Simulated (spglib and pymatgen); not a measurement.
# RbTeHOF₄: one structure

Space group Cc (No. 9); a = 16.1078 Å, b = 4.9834 Å, c = 14.0756 Å, α = 90.00°, β = 94.31°, γ = 90.00°

| atom | site | symmetry | x | y | z |
|---|---|---|---|---|---|
| Rb | 4a | 1 | 0.2362 | 0.4043 | 0.4870 |
| Rb | 4a | 1 | 0.4421 | 0.0823 | 0.7505 |
| Te | 4a | 1 | 0.4983 | 0.5210 | 0.0034 |
| Te | 4a | 1 | 0.1807 | 0.0170 | 0.7456 |
| H | 4a | 1 | 0.2724 | 0.3775 | 0.2457 |
| H | 4a | 1 | 0.4066 | 0.1280 | 0.9935 |
| O | 4a | 1 | 0.2804 | 0.1922 | 0.2725 |
| O | 4a | 1 | 0.3987 | 0.6829 | 0.4696 |
| F | 4a | 1 | 0.2703 | 0.6951 | 0.2159 |
| F | 4a | 1 | 0.1977 | 0.1112 | 0.8863 |
| F | 4a | 1 | 0.1845 | 0.1235 | 0.1092 |
| F | 4a | 1 | 0.1196 | 0.3199 | 0.2774 |
| F | 4a | 1 | 0.4886 | 0.4081 | 0.1421 |
| F | 4a | 1 | 0.0581 | 0.3302 | 0.4890 |
| F | 4a | 1 | 0.4899 | 0.4017 | 0.3607 |
| F | 4a | 1 | 0.4099 | 0.1845 | 0.5328 |

**Question.** List the spots of the zero-order Laue zone for the beam along [100].

**Answer.** one of each Friedel pair, out to 0.57 1/Å (kinematic intensities, thin crystal, no double diffraction; above 0.5 % of the strongest):

| hkl | g (1/Å) | d (Å) | I (%) |
|---|---|---|---|
| 004 | 0.285 | 3.509 | 100 |
| 020 | 0.401 | 2.492 | 16 |
| 021 | 0.408 | 2.453 | 12 |
| 0 2 -1 | 0.408 | 2.453 | 12 |
| 023 | 0.455 | 2.199 | 1.7 |
| 0 2 -3 | 0.455 | 2.199 | 1.7 |
| 024 | 0.492 | 2.032 | 8.3 |
| 0 2 -4 | 0.492 | 2.032 | 8.3 |
| 025 | 0.537 | 1.864 | 2.2 |
| 0 2 -5 | 0.537 | 1.864 | 2.2 |
| 008 | 0.570 | 1.754 | 45 |

Structure: Materials Project mp-698479, relaxed with DFT. (spglib and pymatgen; tolerance 0.01 Å.)
